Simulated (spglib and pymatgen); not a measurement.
Cs₃MnH₅: a form to analyse

Data:

```cif
data_H10Cs6Mn2
_chemical_formula_sum 'Cs6 Mn2 H10'
_space_group_name_H-M_alt 'P 1'
_space_group_IT_number 1
_cell_length_a 8.61621
_cell_length_b 8.61621
_cell_length_c 8.61621
_cell_angle_alpha 122.111
_cell_angle_beta 122.111
_cell_angle_gamma 86.381
loop_
_space_group_symop_operation_xyz
  'x, y, z'
loop_
_atom_site_label
_atom_site_type_symbol
_atom_site_fract_x
_atom_site_fract_y
_atom_site_fract_z
_atom_site_occupancy
Cs1 Cs 0.75000 0.75000 0.00000 1
Cs2 Cs 0.25000 0.25000 0.00000 1
Cs3 Cs 0.68146 0.18146 0.86292 1
Cs4 Cs 0.31854 0.81854 0.13708 1
Cs5 Cs 0.18146 0.31854 0.50000 1
Cs6 Cs 0.81854 0.68146 0.50000 1
Mn1 Mn 0.75000 0.25000 0.50000 1
Mn2 Mn 0.25000 0.75000 0.50000 1
H1 H 0.95481 0.45481 0.74018 1
H2 H 0.04519 0.54519 0.25982 1
H3 H 0.45481 0.71463 0.50000 1
H4 H 0.54519 0.28537 0.50000 1
H5 H 0.71463 0.21463 0.25982 1
H6 H 0.28537 0.78537 0.74018 1
H7 H 0.21463 0.95481 0.50000 1
H8 H 0.78537 0.04519 0.50000 1
H9 H 0.00000 0.00000 0.00000 1
H10 H 0.50000 0.50000 0.00000 1
```

### Question
Determine the space group and list the independent atoms.

### Answer
Tetragonal, point group 4/mmm, Pearson symbol tI36; the primitive cell holds 18 atoms. Sites, in one of the equivalent choices of origin:

Space group I4/mcm (No. 140); a = 8.3399 Å, b = 8.3399 Å, c = 12.5638 Å, α = 90.00°, β = 90.00°, γ = 90.00°

```
atom  site  symmetry       x       y       z
----  ----  --------  ------  ------  ------
Cs      4a       422  0.0000  0.0000  0.2500
Cs      8h      m.2m  0.3185  0.1815  0.0000
Mn      4b      -42m  0.0000  0.5000  0.2500
H      16l       ..m  0.1201  0.3799  0.1653
H       4c     4/m..  0.0000  0.0000  0.0000
```

Coordinates from mp-643706 of the Materials Project (computed, not measured). By spglib and pymatgen, symprec 0.01 Å.
